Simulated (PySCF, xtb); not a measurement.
Na3, SMILES [Na][Na][Na] (connectivity only; charge and spin as stated), neutral, multiplicity 2.

Harmonic wavenumbers (cm⁻¹) from GFN2-xTB (xtb) at its own minimum, in rising order: 37, 150, 162.

**Question.** What does B3LYP-D3(BJ)/def2-TZVP run with PySCF give at its own minimum? (Estimate from the structure and the level; the computed values follow.)

**Answer.** 38, 101, 132. Paired by order, the mean absolute difference is 27 cm⁻¹ and the zero-point energies are 0.5 and 0.4 kcal/mol.
